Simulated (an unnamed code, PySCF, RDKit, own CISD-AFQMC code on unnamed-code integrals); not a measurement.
Constitutional and geometric isomers with formula CH4Si. Gas-phase values, no solvent. Strings in code marks are SMILES.

Quantity: electronic energy of isomers of CH4Si relative to `C=[SiH2]`, in kJ/mol. AFQMC values (own CISD-AFQMC code on the unnamed code integrals) carry a statistical error of up to ±1.48 kJ/mol (one standard error) and the bias of the phaseless constraint. Force-field values (RDKit) are differences of steric energies, which aren't made for comparing isomers with other bonds.

Level 1: frozen-core phaseless AFQMC with a CISD trial state/cc-pVTZ // B3LYP-D3(BJ)/def2-TZVP (own CISD-AFQMC code on the unnamed code integrals)
Level 2: HSE06/cc-pVTZ // B3LYP-D3(BJ)/def2-TZVP (unnamed code)
Level 3: PBE-D3(BJ)/def2-TZVP // B3LYP-D3(BJ)/def2-TZVP (PySCF)
Level 4: UFF, relaxed from the DFT geometry (RDKit)

```
species   level 2  level 3  level 4
--------  -------  -------  -------
`C[SiH]`     3.26    13.96     0.08
```

Q: What does level 1 give for each?

A: 
- `C[SiH]`: 3.46
